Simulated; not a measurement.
**Worked example: self-consistent single point of TiZn3 (P1, 4 atoms in the cell) in the unnamed code**

Level of theory: PBEsol, default PAW files made with PBE (plane waves; the unnamed code).

This input was run:

Input for the unnamed code:
```yaml
crystal:
  lattice:
    - [3.880830, 0.000000, 0.000000]
    - [0.000000, 3.880830, 0.000000]
    - [0.000000, 0.000000, 3.880830]
  atoms:
    - { symbol: Ti, position: [-0.004588, 0.009714, 0.000994] }
    - { symbol: Zn, position: [0.002478, 0.498215, 0.495473] }
    - { symbol: Zn, position: [0.513313, 0.004671, 0.500725] }
    - { symbol: Zn, position: [0.488797, 0.487399, 0.002808] }
kpoints:
  mp_grid: { grid: [5, 5, 5] }
hamiltonian:
  xc: pbesol
  pseudopotentials: { kind: paw }
scf:
  occupations: { method: fermi_dirac, width: 0.136 eV }
output:
  forces: true
  eigenvalues: true
  stress: true
```

Output, abridged:

```
WARN basis.ecutwfc = 420 eV, the default
WARN dft: RAYON_NUM_THREADS=1 ignored (pool sized by the plan → 1); use --threads N
Pseudopotentials: kind: paw
Pseudopotential: Ti, paw, valence charge 12
Pseudopotential: Zn, paw, valence charge 12
Crystal: 4 atoms, lattice volume = 58.449 Å³
Basis set: ecut = 420 eV, 1189 PW (Γ), exchange–correlation on 54×54×54 points (8 copies of the dense FFT grid, shifted against one another)
Bands: 29, of which v1, the nominal top of the filled ones, is band 24 counted from 1 (23 counted from 0)
Symmetry: 1 space group operations
Space group: P1 (ITA 1), of the structure as read, at distance tolerance 3.9e-5 Å
k-points: 63 of 125 (time reversal used)
PAW frozen core: Ti, regenerated for the run's functional, and the local potential with it
PAW frozen core: Zn, regenerated for the run's functional, and the local potential with it
Initial density: superposition of atomic densities (neutral atoms: chi_scale 0, normalization atom), corrected by the library's trained network
Initial wavefunctions: pseudopotential atomic-orbital guess
Eigensolver: davidson
Functional: x = pbesol(κ = 0.804, μ = 0.12345679012345678), c = pbesol(β = 0.046)
SCF iter   1: F=—  HF=-12317.514862 eV  |F-HF|=—  |Δ(HF+E_count)|=         —  Δρ=1.23e-2  dr2=1.35e-1  ethr=1.77e-3  ⟨swp⟩=5.1  Hψ=7881  notcnv=0
all-band conjugate gradients solve this SCF's bands
preconditioner: auto → Kerker (q_TF=auto, 2.640 Å⁻¹)
SCF iter   2: F=—  HF=-12317.497094 eV  |F-HF|=—  |Δ(HF+E_count)|=   1.78e-2  Δρ=5.50e-3  dr2=3.65e-2  ethr=2.81e-4  ⟨swp⟩=2.0  Hψ=2562  notcnv=0
SCF iter   3: F=—  HF=-12317.492428 eV  |F-HF|=—  |Δ(HF+E_count)|=   4.67e-3  Δρ=2.42e-3  dr2=2.36e-3  ethr=7.60e-5  ⟨swp⟩=3.0  Hψ=3198  notcnv=0
SCF iter   4: F=—  HF=-12317.491103 eV  |F-HF|=—  |Δ(HF+E_count)|=   1.32e-3  Δρ=6.75e-4  dr2=3.95e-4  ethr=4.92e-6  ⟨swp⟩=2.0  Hψ=2911  notcnv=0
SCF iter   5: F=—  HF=-12317.491011 eV  |F-HF|=—  |Δ(HF+E_count)|=   9.23e-5  Δρ=2.00e-4  dr2=3.91e-5  ethr=8.24e-7  ⟨swp⟩=2.0  Hψ=3293  notcnv=0
SCF iter   6: F=—  HF=-12317.490968 eV  |F-HF|=—  |Δ(HF+E_count)|=   4.34e-5  Δρ=5.75e-5  dr2=1.52e-6  ethr=8.14e-8  ⟨swp⟩=2.0  Hψ=3042  notcnv=0
SCF iter   7: F=-12317.490967 eV  HF=-12317.490967 eV  |F-HF|=6.66e-8  |Δ(HF+E_count)|=   4.13e-7  Δρ=1.15e-5  dr2=4.50e-8  ethr=2.08e-10  ⟨swp⟩=4.3  Hψ=8756  notcnv=0
SCF 1 converged in 7 iterations: F = -12317.490967 eV  dr2 = 4.50e-8
SCF converged after 7 iterations
Free energy (F): -12317.490967 eV
Harris-Foulkes:  -12317.490967 eV  (|F-HF|=6.66e-8)
Internal energy: -12317.295436 eV  (E = F + TS)
E sigma→0 (E₀):  -12317.393202 eV
Entropy (-TS):   -0.195531 eV (-48.883 meV/atom)
Fermi energy:    12.171920 eV
--- Per-component energies (eV) ---
  E_band       = 36.045911
  E_kinetic    = 668.357630
  E_local      = -5232.340591  (includes V_loc(G=0)·N_el)
  E_nonlocal   = 1840.225211
  E_hartree    = 2189.322869
  E_xc         = -508.353979
  E_vxc        = -284.850732  (∫ρ·V_xc dr)
  E_paw        = -6380.547929  (= ΣΔE_a)
  E_vpaw       = -1333.991240  (= ΣTr[D̂ρ^β])
  E_aug_tail   = -0.000931  (compensation charges beyond the density's cutoff)
  E_ewald      = -4896.489164
  E_core_change = 2.531449  (= ΣΔE_core)
  E_smearing   = -0.195531  (= −TS)
  E_closure    = -0.000000  (closes the sum)
  Σ components = -12317.490967   (vs F -12317.490967, Δ=0.00e0)
--- Forces (eV/Å), atoms counted from 1 ---
  atom   1  Ti     0.18818717    -0.52565784    -0.08264459
  atom   2  Zn    -0.03794753     0.22730143     0.12005845
  atom   3  Zn    -0.29759980    -0.12393800     0.02456981
  atom   4  Zn     0.14735872     0.42230137    -0.06198144
  max |Σ_I F_I| component: 6.95e-6 eV/Å
--- Stress (GPa, compression-positive) ---
       -1.493919       0.158087      -0.045220
        0.158087      -1.748626       0.043604
       -0.045220       0.043604      -1.496243
  P = ⅓ Tr σ = -1.5796 GPa (-15.796 kbar)
  The stress holds the Pulay correction. Without it, at fixed plane waves, as pw.x and ABINIT print it: P = -1.6544 GPa
--- Band table (eV; the first three rows and the last of 63) ---
  k-point 0: bands = ["-44.2870", "-20.6659", "-20.6657", "-20.6643", "2.6910", "4.4335", "4.5921", "4.5938", "4.5962", "4.6320", "4.6345", "5.3111", "5.3142", "5.3217", "5.6024", "5.6093", "5.8121", "5.8856", "5.8929", "5.8940", "11.3931", [...]
  k-point 1: bands = ["-44.2866", "-20.6727", "-20.6656", "-20.6654", "3.1054", "4.5284", "4.6343", "4.6725", "4.6849", "4.6923", "4.7561", "5.2651", "5.3245", "5.3368", "5.5352", "5.6109", "5.7226", "5.7374", "5.7687", "5.8941", "9.3946", [...]
  k-point 2: bands = ["-44.2860", "-20.6862", "-20.6651", "-20.6649", "4.1184", "4.7187", "4.7259", "4.8819", "4.9044", "4.9144", "5.0113", "5.1787", "5.2607", "5.2672", "5.4482", "5.4742", "5.5240", "5.5661", "5.6581", "5.8942", "6.8592", [...]
  k-point 62: bands = ["-44.2853", "-20.6856", "-20.6721", "-20.6703", "4.4496", "4.8126", "4.8448", "4.8952", "4.9093", "5.0095", "5.1186", "5.2115", "5.2414", "5.3019", "5.3699", "5.4328", "5.5164", "5.5395", "5.7972", "5.8036", "7.6876", [...]
```

The run converged in 7 iterations.

The starting cell comes from a database of computed structures (which also holds hypothetical and non-ambient phases and stackings), without a prior relaxation at this level. Its atoms were displaced at random from the sites of space group no. 221. Spin polarisation is off. The unnamed code's pressure includes its estimate of the finite-basis (Pulay) stress.
